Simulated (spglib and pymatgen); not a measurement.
SmErFe4 in F-43m

Space group F-43m (No. 216); a = 7.317 Å, b = 7.317 Å, c = 7.317 Å, α = 90.00°, β = 90.00°, γ = 90.00°

```
atom  site  symmetry       x       y       z
----  ----  --------  ------  ------  ------
Sm      4a      -43m  0.0000  0.0000  0.0000
Er      4d      -43m  0.7500  0.7500  0.7500
Fe     16e       .3m  0.3751  0.3751  0.3751
```

In the conventional cell, repeated periodically, the Er atom at (0.7500, 0.7500, 0.7500) of the first cell is replaced by Sc; no atom relaxes.

### Question
What space group results, and how do the sites split?

### Answer
Cubic, point group -43m (order 24, from 24), Pearson symbol cP24. Geometry alone; nothing is said of energy. Sites in one of the equivalent settings:

Space group P-43m (No. 215); a = b = c = 7.3171 Å, α = β = γ = 90.00°

```csv
atom,site,symmetry,x,y,z
Sm,4e,.3m,0.7500,0.7500,0.7500
Er,3d,-42.m,0.0000,0.0000,0.5000
Fe,4e,.3m,0.1251,0.1251,0.1251
Fe,12i,..m,0.1251,0.3749,0.3749
Sc,1b,-43m,0.5000,0.5000,0.5000
```

Coordinates from mp-1219072 of the Materials Project (computed, not measured). Analysis: spglib and pymatgen, 0.01 Å.
